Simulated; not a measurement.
Input (wB97X-V/def2-TZVPD):

Input for the program:
```yaml
crystal:
  periodic: [false, false, false]
  atoms:
    - {symbol: O, position_ang: [-0.85177096, -0.26286977, -1.11410600]}
    - {symbol: O, position_ang: [-0.78317183, -0.24781217, 0.26778959]}
    - {symbol: N, position_ang: [0.38790164, 0.11808364, 0.85166684]}
    - {symbol: O, position_ang: [1.29552886, 0.40735875, 0.10110793]}
basis:
  gaussian:
    orbitals: def2-TZVPD
hamiltonian:
  xc: {name: wB97X-V}
total_charge: -1
output: {forces: true}
```

Output:

```
Functional definition: wB97X-V
integrals: 0.07 GiB planned
731 factors; their error is unknown
integrals: 0.11 GiB planned
195 factors; integrals over basis functions are off by at most 3.2e-5 eV
mean field: 0.71 GiB planned
mean field evaluation 1: about -7622.3015 eV, gradient 5.3e1 eV
mean field evaluation 2: about -7614.7920 eV, gradient 9.0e1 eV
mean field evaluation 4: about -7627.4167 eV, gradient 2.8e0 eV
mean field evaluation 8: about -7627.4379 eV, gradient 2.3e-1 eV
mean field evaluation 16: about -7627.4530 eV, gradient 7.6e-4 eV
mean field -7627.45298072 eV, -280.3037269682 hartree, gradient 1.6e-5 eV, S^2 0.000000; 0 other end points of the search recorded, 0 dependent functions left out
the calculation of the forces begins
reference -7627.45297855 eV, -280.3037268885 hartree; 16, 16 occupied and 141, 141 virtual orbitals, 731 factors
Total energy: -7627.45297855 eV, -280.3037268885 hartree
Atom 0 at    -0.851771    -0.262870    -1.114106 Å, force     0.198270     0.061235     0.249685 eV/Å
Atom 1 at    -0.783172    -0.247812     0.267790 Å, force     0.670302     0.209617     0.295106 eV/Å
Atom 2 at     0.387902     0.118084     0.851667 Å, force    -0.214422    -0.063021    -0.946904 eV/Å
Atom 3 at     1.295529     0.407359     0.101108 Å, force    -0.654150    -0.207831     0.402113 eV/Å
Dipole moment:     0.183598     0.055600     0.464350 e Å
```

It need not be the lowest isomer of its formula. Whether it binds its extra electron was not tested at this geometry.
